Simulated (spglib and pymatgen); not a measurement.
A powder of CsPF₆ is trigonal.

Simulated powder pattern, Mo Kα, λ = 0.71073 Å (kinematic, ideal powder, no thermal factors, no anomalous dispersion; the 18 strongest lines at most, above 1 %, up to 2θ = 45°):

```
2θ (°)  I/Imax (%)
------  ----------
8.84           7.3
10.11          100
14.10           44
14.52           22
16.49           17
16.85           20
17.03           28
17.73           27
21.62          7.9
22.45           33
22.99          8.0
25.05           24
26.50          8.1
26.73          7.9
29.29          8.2
30.65           14
31.06          9.1
32.06          9.2
```

Q: Assign Miller indices and find the cell.

A: Centring R, a = b = 5.622 Å, c = 14.398 Å, α = β = 90.00°, γ = 120.00°. Lines: 8.84° (1 0 -1 1), 10.11° (0 1 -1 2), 14.10° (1 0 -1 4), 14.52° (1 1 -2 0), 16.49° (0 1 -1 5), 16.85° (1 1 -2 3), 17.03° (0 2 -2 1)+(0006), 17.73° (2 0 -2 2), 21.62° (1 0 -1 7), 22.45° (1 1 -2 6)+(2 1 -3 1), 22.99° (1 2 -3 2), 25.05° (2 1 -3 4), 26.50° (1 2 -3 5), 26.73° (0 3 -3 3)+(3 0 -3 3), 29.29° (2 2 -4 0), 30.65° (3 0 -3 6)+(0 3 -3 6), 31.06° (3 1 -4 2), 32.06° (1 2 -3 8). The structure behind the pattern has space group R-3m, hexagonal axes (No. 166); the lines alone need not fix it.

Structure: Materials Project mp-675011, relaxed with DFT. (spglib and pymatgen; tolerance 0.01 Å.)
